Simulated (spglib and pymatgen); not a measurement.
Li(NdSi)₂ structure problem

An unreduced description of a crystal follows.

```
Li(NdSi)2
1.0
   -2.46411     0.95646    -8.17418
   -5.06658    -0.95378    -5.38967
   -5.64038     4.68903     4.47247
Li Nd Si
2 4 4
Direct
  0.46467   0.25976   0.40841
  0.96467   0.25976   0.90841
  0.14587   0.25976   0.58961
  0.64587   0.89736   0.08961
  0.78347   0.25976   0.22721
  0.28347   0.62216   0.72721
  0.85047   0.75976   0.79421
  0.07887   0.75976   0.02261
  0.35047   0.98816   0.29421
  0.57887   0.53136   0.52261
```

Q: Find the space group, the conventional cell and the occupied Wyckoff positions.

A: Tetragonal, point group 4/mmm, Pearson symbol tP10; the primitive cell holds 10 atoms. Sites, in one of the equivalent choices of origin:

Space group P4/mbm (No. 127); a = 7.458 Å, b = 7.458 Å, c = 4.263 Å, α = 90.00°, β = 90.00°, γ = 90.00°

| atom | site | symmetry | x | y | z |
|---|---|---|---|---|---|
| Li | 2a | 4/m.. | 0.0000 | 0.0000 | 0.0000 |
| Nd | 4h | m.2m | 0.1812 | 0.3188 | 0.5000 |
| Si | 4g | m.2m | 0.3858 | 0.1142 | 0.0000 |

Coordinates from mp-1091362 of the Materials Project (computed, not measured). (spglib and pymatgen; tolerance 0.01 Å.)
